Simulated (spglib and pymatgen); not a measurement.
**RbPH2O4: a form to analyse**

Input:

```yaml
crystal:
  lattice:
    - [0.00000, 5.37896, 3.61157]
    - [5.35342, 0.00000, 3.61157]
    - [5.35342, 5.37896, 0.00000]
  atoms:
    - { symbol: Rb, position: [0.23475, 0.23475, 0.76525] }
    - { symbol: Rb, position: [0.48475, 0.48475, 0.01525] }
    - { symbol: H, position: [0.83962, 0.39574, 0.24242] }
    - { symbol: H, position: [0.39574, 0.83962, 0.52222] }
    - { symbol: H, position: [0.72778, 0.00758, 0.85426] }
    - { symbol: H, position: [0.00758, 0.72778, 0.41038] }
    - { symbol: P, position: [0.75146, 0.75146, 0.24854] }
    - { symbol: P, position: [0.00146, 0.00146, 0.49854] }
    - { symbol: O, position: [0.01274, 0.72766, 0.54486] }
    - { symbol: O, position: [0.72766, 0.01274, 0.71474] }
    - { symbol: O, position: [0.53526, 0.70514, 0.52234] }
    - { symbol: O, position: [0.70514, 0.53526, 0.23726] }
    - { symbol: O, position: [0.02603, 0.19861, 0.24359] }
    - { symbol: O, position: [0.19861, 0.02603, 0.53177] }
    - { symbol: O, position: [0.71823, 0.00641, 0.05139] }
    - { symbol: O, position: [0.00641, 0.71823, 0.22397] }
```

### Question
Reduce this cell to its standard setting and name the space group.

### Answer
Orthorhombic, point group mm2, Pearson symbol oF64; the primitive cell holds 16 atoms. Sites, in one of the equivalent choices of origin:

Space group Fdd2 (No. 43); a = 10.7068 Å, b = 10.7579 Å, c = 7.2231 Å, α = β = γ = 90.00°

```csv
atom,site,symmetry,x,y,z
Rb,8a,..2,0.2500,0.2500,0.0152
H,16b,1,0.1809,0.0410,0.3823
P,8a,..2,0.0000,0.0000,0.2485
O,16b,1,0.1363,0.2212,0.6298
O,16b,1,0.0289,0.1152,0.1377
```

Coordinates from mp-23667 of the Materials Project (computed, not measured). Worked out with spglib and pymatgen to 0.01 Å.
